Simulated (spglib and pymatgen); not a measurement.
An unreduced description of a crystal follows.

```yaml
crystal:
  lattice:
    - [-5.08462, 4.31050, 5.60041]
    - [8.42084, -7.85977, -4.17831]
    - [-0.70420, 3.98684, 3.05929]
  atoms:
    - { symbol: Al, position: [0.34352, 0.50657, 0.22545] }
    - { symbol: Al, position: [0.84352, 0.00657, 0.72545] }
    - { symbol: Al, position: [0.34352, 0.00657, 0.72545] }
    - { symbol: Hf, position: [0.84352, 0.63311, 0.22545] }
    - { symbol: Hf, position: [0.84352, 0.38003, 0.22545] }
    - { symbol: Ni, position: [0.84352, 0.00657, 0.22545] }
```

Task: Reduce this cell to its standard setting and name the space group.

Result: Trigonal, point group -3m, Pearson symbol hR6; the primitive cell holds 6 atoms. Sites, in one of the equivalent choices of origin:

Space group R-3m, hexagonal axes (No. 166); a = b = 5.216 Å, c = 12.253 Å, α = β = 90.00°, γ = 120.00°

```csv
atom,site,symmetry,x,y,z
Hf,6c,3m,0.0000,0.0000,0.3735
Al,9d,.2/m,0.5000,0.5000,0.5000
Ni,3a,-3m,0.0000,0.0000,0.0000
```

The structure is the DFT-relaxed one (GGA, GGA+U or r2SCAN) of Materials Project entry mp-1223828. (spglib and pymatgen; tolerance 0.01 Å.)
